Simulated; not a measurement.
This concerns the energy of the reaction as written. Reaction: 2 cell B + Al (fcc) → cell A. The sign is products less reactants.

Cell A: a cell of composition Al73, 2.67 g/cm³, strained in plane, with a, b and their angle held at those of Al (fcc, Fm-3m); spin state with PBE: run without spin, k-point mesh 6×4×2.
```xyz
73
Lattice="5.7140 0.0001 0.1074 0.0002 8.5725 -0.0187 0.4659 -0.0542 25.0160" Properties=species:S:1:pos:R:3 pbc="T T T"
Al     0.2177     8.3691     0.6593
Al     0.1144     5.5991     4.6187
Al     2.9502     1.7954     6.0072
Al     2.8658     7.6213    10.0862
Al     2.8041     3.4636    12.0841
Al     1.5616     6.9580     2.6403
Al     1.5509     3.1793     3.9501
Al     1.4847     5.0725     9.2769
Al     1.4465     1.4770    10.5025
Al     1.6115     2.1790     1.2600
Al     1.5356     7.9542     5.3170
Al     1.5155     4.1920     6.5942
Al     1.4893     0.3694     7.9580
Al     1.3763     5.9185    11.7837
Al     2.9824     4.6217     2.0111
Al     2.9850     0.7927     3.3697
Al     0.0710     6.5693     7.3274
Al     0.0575     2.8043     8.5639
Al     1.3244     1.0001    13.0687
Al     1.2620     3.8927    16.9702
Al     1.2302     7.6879    18.2599
Al     1.1146     1.8268    22.2600
Al     2.0571     6.0054    24.7471
Al     2.7268     2.5017    14.9573
Al     2.7104     6.2730    16.3164
Al     2.4640     4.5059    21.9394
Al     2.8470     8.1572    23.0200
Al     2.7541     7.2838    13.7212
Al     2.6734     1.5456    17.6638
Al     2.6754     5.2915    18.9758
Al     2.6216     0.5037    20.2522
Al     3.4980     3.6021    24.3620
Al     1.3100     4.8215    14.2984
Al     1.2846     0.1124    15.7063
Al     1.2255     2.9782    19.7165
Al     1.2784     6.7201    20.8539
Al     2.9861     8.3276     0.7371
Al     2.9721     5.6026     4.6741
Al     0.0955     1.7921     5.9566
Al     5.7222     7.6226    10.1395
Al     5.6621     3.4639    12.1440
Al     4.4317     6.9712     2.6820
Al     4.4126     3.2243     4.0710
Al     4.3433     5.0716     9.3406
Al     4.3068     1.4758    10.5589
Al     4.4651     2.2720     1.5307
Al     4.3900     7.9584     5.3601
Al     4.3726     4.2016     6.6671
Al     4.3481     0.3653     8.0074
Al     4.2284     5.9230    11.8380
Al     5.8899     4.6315     2.0364
Al     5.8543     0.7940     3.4273
Al     2.9285     6.5712     7.3834
Al     2.9128     2.8020     8.6154
Al     4.1787     1.0001    13.1322
Al     4.1268     3.9049    16.9763
Al     4.0993     7.6712    18.3465
Al     3.8066     2.1265    22.0386
Al     4.8863     5.8856    25.0186
Al     5.5896     2.4980    15.0154
Al     5.5659     6.2698    16.3672
Al     5.3893     4.4803    21.9221
Al     5.8007     7.5277    23.1208
Al     5.6102     7.2840    13.7705
Al     5.5452     1.5346    17.7439
Al     5.5240     5.3098    19.0518
Al     5.4711     0.5101    20.3838
Al     6.4089     3.5996    24.4142
Al     4.1695     4.8223    14.3359
Al     4.1466     0.1116    15.7751
Al     4.0952     3.0067    19.6009
Al     4.0757     6.7078    21.0337
Al     4.9110     1.2369    24.1439
```

Cell B: a cell of composition Al36, 2.66 g/cm³, strained in plane, with a, b and their angle held at those of Al (fcc, Fm-3m); spin state with PBE: run without spin, k-point mesh 13×4×2.
```
Al
1.0
    2.85750     0.00000     0.00000
    0.00000     8.57249     0.00000
    0.00000     0.00000    24.76139
Al
36
Direct
  0.91508   0.00226   0.02163
  0.91495   0.66854   0.18052
  0.91491   0.22402   0.23520
  0.91537   0.90113   0.40297
  0.91845   0.40171   0.48563
  0.41509   0.82792   0.09825
  0.41496   0.38637   0.15372
  0.41457   0.60801   0.36742
  0.41523   0.18784   0.41843
  0.41507   0.26820   0.04875
  0.41495   0.94172   0.20841
  0.41492   0.50422   0.25948
  0.41509   0.05645   0.31549
  0.41789   0.68860   0.47051
  0.91515   0.55401   0.07336
  0.91504   0.10610   0.12950
  0.91496   0.78230   0.29066
  0.91483   0.34215   0.34022
  0.41826   0.10885   0.52163
  0.41839   0.44257   0.68052
  0.41843   0.88709   0.73520
  0.41797   0.20998   0.90297
  0.41488   0.70940   0.98563
  0.91824   0.28319   0.59825
  0.91837   0.72474   0.65372
  0.91876   0.50310   0.86742
  0.91810   0.92327   0.91843
  0.91826   0.84291   0.54875
  0.91839   0.16939   0.70841
  0.91841   0.60689   0.75948
  0.91824   0.05466   0.81549
  0.91544   0.42251   0.97051
  0.41818   0.55710   0.57336
  0.41829   0.00501   0.62950
  0.41837   0.32881   0.79066
  0.41850   0.76896   0.84022
```

Reference: Al (fcc, Fm-3m), 1 atom in the cell, the relaxed perfect crystal repeated, atoms not moved again, k-point mesh 13×4×53 on the run's own vectors.

Plane-wave PAW calculations with the program, its default PAW set, cutoff 420 eV, 500 eV for r2SCAN. The structures are at rest with PBE, within the held lattices; other levels are single points on them. Neutral cells; Fermi-Dirac smearing of at most 0.10 eV in the solids, energies taken to zero width. The lattices are those relaxed with PBE or held as stated, so at other levels the solids can be strained, which adds to the spread. Larger cells are relaxed from a start prepared with the learned potential CHGNet, on a coarser mesh till forces fall under 0.03 eV/Å, which some starts already meet. A dispersion term (D3(BJ), or D4 for r2SCAN) was computed beside these levels and is taken off wherever the name lacks it. The PAW files were made for PBE and serve at the other functionals too. Space groups of crystals are read within 0.01 Å. No zero-point or thermal terms. The structures are the rest points that the relaxations reached, not proven lowest. No correction for cell size. The cells' k-point meshes differ in density, so the last digit is unsettled. Cell B has symmetry P2₁2₁2₁ within 0.02 Å and got no random move, so less symmetric positions, which may lie lower, weren't tried.

What is the computed value (PBE)?

0.37 eV, for 2 cell B + Al (fcc) → cell A.

What do the other levels give, and how wide is the spread?


| Functional | value (eV) | less PBE |
|---|---|---|
| r2SCAN | 0.33 | -0.04 |

The levels shown span only 0.04 eV, too little to tell them apart.
